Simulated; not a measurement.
Model: wurtzite AlN(10-10), 3x2 cell, 3 double layers, lowest double layer fixed; cell 9.3 x 10.0 Å; about 6 Å thick over the host's atoms, 24 atoms held. Method: PBE-D3(BJ) (plane waves to 420 eV, PAW). k mesh 1 x 1 x 1. The slab states are spin-polarised. Results hold for this slab, coverage and mesh. Each barrier is the saddle point's height over the relaxed start (climbing-image NEB, finished by a saddle search where needed); no vibrational corrections are included. The saddle order is not shown. The ends were relaxed from one prepared geometry each.

Consider this step: Ga adatom hops by one surface period along a (3.1 Å).

Relaxed start, atoms near the reaction:

```
atom    x (Å)   y (Å)  z (Å)
------  -----  ------  -----
Al(2)   1.556   2.449  6.442
N(3)    1.569   4.345  6.356
N(12)   0.020   6.831  7.232
Al(13)  0.018   5.066  7.009
Al(14)  1.541   7.412  6.397
N(15)   1.564   9.308  6.363
Al(16)  1.572   4.948  4.520
N(17)   1.564   6.849  4.554
N(24)   3.114   1.867  7.195
Al(25)  3.114  10.069  7.000
Al(26)  4.673   2.449  6.442
N(27)   4.659   4.345  6.356
N(31)   3.114   4.362  3.658
N(36)   3.114   6.832  7.194
Al(37)  3.114   4.961  7.206
Al(38)  4.687   7.412  6.397
N(39)   4.665   9.308  6.363
Al(40)  4.657   4.948  4.520
N(41)   4.665   6.849  4.554
Al(42)  3.114   7.448  3.714
N(48)   6.222   1.858  7.214
Al(49)  6.221  10.060  6.993
Al(50)  7.778   2.440  6.453
N(51)   7.778   4.342  6.378
Al(54)  6.225   2.473  3.724
N(55)   6.222   4.368  3.671
N(60)   6.208   6.831  7.232
Al(61)  6.210   5.066  7.009
Al(62)  7.778   7.408  6.470
N(63)   7.778   9.307  6.373
Al(64)  7.778   4.954  4.514
N(65)   7.778   6.852  4.577
Al(66)  6.228   7.442  3.723
Ga(a0)  3.115   6.839  9.267
```

Problem. Is there a barrier, and what are it and the reaction energy?

Solution. Barrier 0.07 eV forward and 0.07 eV back, reaction energy 0.00 eV. The cell's magnetic moment is 1.0 μB at the start and 1.0 μB at the end. The end is a site of the same kind as the start; an exactly equivalent site would give a reaction energy of zero.

Problem. How long are the bonds that change, at the top of the path?

Solution. 
```json
[
 {"pair": "N(36)-Ga(a0)", "start (Å)": "2.07", "top (Å)": "2.48", "end (Å)": "3.70"},
 {"pair": "N(60)-Ga(a0)", "start (Å)": "3.70", "top (Å)": "2.48", "end (Å)": "2.08"}
]
```
